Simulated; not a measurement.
Trial structure: TiF(CH3)3, start shape: tetrahedral.

```xyz
14

Ti     0.0000     0.0000     0.5772
F      0.0000     0.0000     2.6633
C      2.1390     0.0000    -0.1791
H      2.8245     0.0000     0.6684
H      2.3108    -0.8898    -0.7847
H      2.3108     0.8898    -0.7847
C     -1.0695     1.8524    -0.1791
H     -0.6478     2.1495    -1.1393
H     -2.1308     1.6358    -0.3004
H     -0.9444     2.6633     0.5386
C     -1.0695    -1.8524    -0.1791
H     -0.6478    -2.1495    -1.1393
H     -0.9444    -2.6633     0.5386
H     -2.1308    -1.6358    -0.3004
```
Charge 0, spin multiplicity 1.

Calculation: B3LYP (VWN5)/def2-TZVP, restricted.

After 16 energy evaluations the energy has fallen by 33.6 kcal/mol and the intended bonds are there, in a shape that is tetrahedral. The end point (Cs): first-order saddle, 51i cm⁻¹. The lowest imaginary mode moves mainly H6, H5, H4. The symmetry of the start probably held the run here.
Displaced along the imaginary mode, the structure relaxes by a further 0.13 kcal/mol and now the bonds are those of the previous point, in a shape that is tetrahedral (now against before: another conformation, F–Ti–C–H torsions 49/50/70/71° against 0/59/61/120°). The end point (C3): minimum.

Final geometry:
```xyz
14

Ti    -0.0376    -0.0348     0.5958
F     -0.1484    -0.1431     2.3634
C      1.9418    -0.0036    -0.0238
H      2.5080     0.7499     0.5323
H      2.3994    -0.9840     0.1444
H      1.9878     0.2312    -1.0925
C     -0.9514     1.6920    -0.1015
H     -1.0332     1.6482    -1.1928
H     -1.9521     1.7995     0.3279
H     -0.3529     2.5663     0.1748
C     -0.9634    -1.6565    -0.3076
H     -0.7275    -1.6644    -1.3771
H     -0.6219    -2.5945     0.1407
H     -2.0488    -1.5808    -0.1840
```

Bonds are judged by distance (1.2 times the sum of covalent radii, 1.32 for bridging hydrogen, 1.5 where pieces are held stiffly; atoms across a flat four-ring of two O, N, S or halogen bridges, and doubly bridged s-block atoms, are not joined).
